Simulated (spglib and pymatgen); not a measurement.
# Hf6Be15Pd8: a form to analyse

Space group Fm-3m (No. 225); a = b = c = 11.3510 Å, α = β = γ = 90.00°

```csv
atom,site,symmetry,x,y,z
Hf,24e,4m.m,0.0000,0.0000,0.1993
Be,32f,.3m,0.1736,0.1736,0.1736
Be,24d,m.mm,0.0000,0.2500,0.2500
Be,4b,m-3m,0.5000,0.5000,0.5000
Pd,32f,.3m,0.3751,0.3751,0.3751
```

Primitive lattice vectors (Å):
```
0.0000  5.6755  5.6755
5.6755  0.0000  5.6755
5.6755  5.6755  0.0000
```

**Question.** Give the reciprocal lattice vectors (with 2π) and the volume of the Brillouin zone.

**Answer.** rows in 1/Å:
```
-0.5535   0.5535   0.5535
 0.5535  -0.5535   0.5535
 0.5535   0.5535  -0.5535
```

Zone volume 0.6784 Å⁻³.

**Question.** How many irreducible k-points remain of a Γ-centred 4×4×4 mesh, with time reversal?

**Answer.** 8 of 64.

**Question.** Give a standard band path and its points in this reciprocal basis.

**Answer.** Several could match; the one computed here: the path of Hinuma et al. (seekpath, lattice type cF2): Γ–X, X–U, K–Γ, Γ–L, L–W, W–X.

```json
[
 {"point": "Γ", "k1": "0.0000", "k2": "0.0000", "k3": "0.0000"},
 {"point": "X", "k1": "0.5000", "k2": "0.0000", "k3": "0.5000"},
 {"point": "U", "k1": "0.6250", "k2": "0.2500", "k3": "0.6250"},
 {"point": "K", "k1": "0.3750", "k2": "0.3750", "k3": "0.7500"},
 {"point": "L", "k1": "0.5000", "k2": "0.5000", "k3": "0.5000"},
 {"point": "W", "k1": "0.5000", "k2": "0.2500", "k3": "0.7500"}
]
```

The structure is the DFT-relaxed one (GGA, GGA+U or r2SCAN) of Materials Project entry mp-1212443. Worked out with spglib and pymatgen to 0.01 Å.
